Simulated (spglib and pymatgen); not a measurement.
# LiDySe₂: one structure

```cif
data_Dy4Li4Se8
_chemical_formula_sum 'Li4 Dy4 Se8'
_space_group_name_H-M_alt 'I41/amd :1'
_space_group_IT_number 141
_space_group_name_Hall 'I 4bw 2bw -1bw'
_cell_length_a 5.66242
_cell_length_b 5.66242
_cell_length_c 11.56788
_cell_angle_alpha 90.000
_cell_angle_beta 90.000
_cell_angle_gamma 90.000
loop_
_atom_site_label
_atom_site_type_symbol
_atom_site_symmetry_multiplicity
_atom_site_Wyckoff_symbol
_atom_site_fract_x
_atom_site_fract_y
_atom_site_fract_z
_atom_site_occupancy
Li1 Li 4 a 0.00000 0.00000 0.00000 1
Dy1 Dy 4 b 0.00000 0.00000 0.50000 1
Se1 Se 8 e 0.00000 0.00000 0.25433 1
```

**Question.** Treat the ions as point charges Li +1, Dy +3, Se -2: what are the Madelung potentials and the lattice sum per formula unit?

**Answer.** Ewald energy -76.88 eV per LiDySe2 (-7418 kJ/mol). Potentials: Li (4a) -11.59 V, Dy (4b) -23.72 V, Se (8e) 17.75 V (zero of potential: the cell average). This is the point-charge term alone, without repulsion, polarisation or covalency.

Structure: Materials Project mp-35717, relaxed with DFT. Worked out with spglib and pymatgen to 0.01 Å.
